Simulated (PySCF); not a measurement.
Gas-phase reaction: GeH₂ + 2 O₂ + 2 H = Ge(OH)₄

Method: PySCF energies plus ideal-gas RRHO corrections (1 bar). † marks an energy on the PBE0/def2-TZVP geometry and frequencies; other levels use their own. CCSD(T) freezes the core. 6-31G* has spherical d functions here. Open shells (unrestricted): O₂ (multiplicity 3), H (multiplicity 2); the rest are closed-shell singlets. B3LYP is the form with VWN-RPA correlation. Ge: all electrons, no relativistic terms. GeH₂, Ge(OH)₄: computed as isolated molecules; such fragments, hydroxides, amides, oligomers or adducts are transient or little studied in the gas. CCSD(T) isn't extrapolated to the basis-set limit; its ΔH°(298 K) is -1547.3 kJ in def2-SVP and -1681.9 kJ in def2-TZVPP. The harmonic model lacks anharmonicity and excited electronic states, which grow with temperature; levels with a mode under 35 cm⁻¹ are left out. Internal rotation in Ge(OH)₄ is treated as a harmonic vibration of one conformer, which makes the entropy rough.

ΔH° and ΔS° at 298 K: B3LYP/6-31G* -1459 kJ, -508 J/K; B3LYP/def2-TZVP† -1567 kJ, -507 J/K; CCSD(T)/def2-SVP† -1547 kJ, -507 J/K.

Task: With the heat capacities included, give log10 K (1 bar) at 500, 800, 1200, 1600, 2500 K from B3LYP/6-31G*, B3LYP/def2-TZVP†, CCSD(T)/def2-SVP†.

Result: 
```json
[
 {"T (K)": "500", "B3LYP/6-31G*": "125.8", "B3LYP/def2-TZVP†": "137.1", "CCSD(T)/def2-SVP†": "135.1"},
 {"T (K)": "800", "B3LYP/6-31G*": "68.7", "B3LYP/def2-TZVP†": "75.8", "CCSD(T)/def2-SVP†": "74.5"},
 {"T (K)": "1200", "B3LYP/6-31G*": "37.0", "B3LYP/def2-TZVP†": "41.7", "CCSD(T)/def2-SVP†": "40.9"},
 {"T (K)": "1600", "B3LYP/6-31G*": "21.2", "B3LYP/def2-TZVP†": "24.8", "CCSD(T)/def2-SVP†": "24.2"},
 {"T (K)": "2500", "B3LYP/6-31G*": "4.3", "B3LYP/def2-TZVP†": "6.6", "CCSD(T)/def2-SVP†": "6.2"}
]
```
